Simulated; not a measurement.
Job for the program: R-PBE/def2-TZVPPD on CH3Cl (SMILES CCl) with ghost functions, monomers drawn apart or pushed together. Files ending in .json are basis or fitting sets from the Basis Set Exchange.

Input for the program:
```yaml
crystal:
  periodic: [false, false, false]
  atoms:
    - {symbol: C, position_ang: [0.22277978, -0.56190962, -0.47450080]}
    - {symbol: Cl, position_ang: [1.74970957, -0.02133367, 0.29826443]}
    - {symbol: H, position_ang: [-0.60798262, -0.14350158, 0.08532873]}
    - {symbol: H, position_ang: [0.21503908, -0.20441436, -1.49965319]}
    - {symbol: H, position_ang: [0.19243453, -1.64683133, -0.44671035]}
basis:
  gaussian:
    orbitals: def2-TZVPPD.json
    ghost_atoms:
      - {symbol: As, position_ang: [-0.51408305, -0.03979918, 4.95719497]}
      - {symbol: H, position_ang: [-0.82609607, -1.26120009, 4.10003018]}
      - {symbol: H, position_ang: [-1.14122432, 0.90773049, 3.94103864]}
      - {symbol: H, position_ang: [-1.83086773, -0.17577792, 5.72136064]}
hamiltonian:
  xc: {name: PBE}
scf: {lower_state_search: off}
```

The head of its log:

```
WARN dft: RAYON_NUM_THREADS=1 ignored (pool sized by the plan → 1); use --threads N
Functional definition: PBE
these checks for a lower state are left out or cut short: stability, starts, cluster_reference, orbital_swaps, neighbouring_geometries, increment
integrals: 0.16 GiB planned
1230 factors; their error is unknown
mean field: 1.01 GiB planned
mean field evaluation 1: about -13596.8590 eV, gradient 5.1e1 eV
mean field evaluation 2: about -13587.2038 eV, gradient 7.5e1 eV
```

Task: Give the final energy of this run.

Result: -499.8923 hartree.
